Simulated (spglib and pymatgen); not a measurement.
Film: TmTlSe2, R-3m, hexagonal axes (No. 166), a = b = 4.1112 Å, c = 23.2025 Å, α = β = 90.00°, γ = 120.00°.

Substrate: Pt, Fm-3m (No. 225), a = b = c = 3.9432 Å, α = β = γ = 90.00°; face (110).

Task: How well do low-index faces of TmTlSe2 match Pt (110)? Give a small common cell within about 3 % in length and 1 % in angle.

Result: Several could match; the one computed here: lattice matching after Zur and McGill, cells up to 250 Å², about 3 % in length and 1 % in angle, strain as put on the film; geometry alone, chemistry at the interface ignored.

```tsv
film face	film meshes	substrate meshes	area (Å²)	side 1 (Å)	side 2 (Å)	angle (°)	strain 1 (%)	strain 2 (%)
(001)	none	–	–	–	–	–	–	–
(100)	2	18	197.9	8.36	23.66	90.0	+1.7	+2.0
(110)	2	10	109.9	7.89	14.49	74.2	-2.5	+2.3
(012)	2	6	66.0	7.89	8.36	90.0	-2.5	+1.7
```

Pt: The structure is the DFT-relaxed one (GGA, GGA+U or r2SCAN) of Materials Project entry mp-126.

Structure: Materials Project mp-1067280, relaxed with DFT. Analysis: spglib and pymatgen, 0.01 Å.
